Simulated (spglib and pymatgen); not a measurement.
## Rb2B2Se7: a form to analyse

Space group C2/c (No. 15); a = 16.098 Å, b = 7.369 Å, c = 12.748 Å, α = γ = 90.00°, β = 122.56°

| atom | site | symmetry | x | y | z |
|---|---|---|---|---|---|
| Rb | 8f | 1 | 0.1026 | 0.2247 | 0.5215 |
| B | 8f | 1 | 0.3841 | 0.2294 | 0.1510 |
| Se | 8f | 1 | 0.1319 | 0.2958 | 0.0189 |
| Se | 8f | 1 | 0.2733 | 0.1217 | 0.1644 |
| Se | 8f | 1 | 0.0810 | 0.0169 | 0.7697 |
| Se | 4e | 2 | 0.0000 | 0.5498 | 0.2500 |

List the strongest reflections for Mo Kα radiation (λ = 0.71073 Å).

Simulated powder pattern, Mo Kα, λ = 0.71073 Å (kinematic, ideal powder, no thermal factors, no anomalous dispersion; the 30 strongest lines at most, above 1 %, up to 2θ = 45°):

| 2θ (°) | I/Imax (%) | hkl |
|---|---|---|
| 6.46 | 49 | (-1 1 1) |
| 9.46 | 14 | (-3 1 1) |
| 10.19 | 36 | (-4 0 2) |
| 11.04 | 12 | (112) |
| 11.51 | 9.6 | (-1 1 3) |
| 11.70 | 10 | (021) |
| 12.94 | 31 | (-2 2 2) |
| 12.99 | 62 | (-2 0 4) |
| 13.37 | 15 | (-4 0 4) |
| 13.43 | 100 | (022) |
| 13.85 | 32 | (-5 1 2) |
| 14.07 | 24 | (221) |
| 14.23 | 19 | (-5 1 3) |
| 15.07 | 13 | (-4 2 2) |
| 15.20 | 24 | (004) |
| 15.62 | 11 | (312) |
| 16.04 | 20 | (510) |
| 16.37 | 19 | (420) |
| 17.37 | 18 | (402) |
| 17.39 | 13 | (-4 2 4) |
| 18.94 | 15 | (-6 2 3) |
| 19.03 | 12 | (-7 1 4) |
| 19.97 | 11 | (-2 2 5) |
| 20.65 | 12 | (422) |
| 23.14 | 19 | (-2 2 6) |
| 24.73 | 13 | (-7 3 2) |
| 25.36 | 9.3 | (440) |
| 25.49 | 11 | (026) |
| 27.05 | 9.5 | (044) |
| 39.66 | 9.8 | (661)+(-8 6 3) |

Coordinates from mp-16184 of the Materials Project (computed, not measured). By spglib and pymatgen, symprec 0.01 Å.
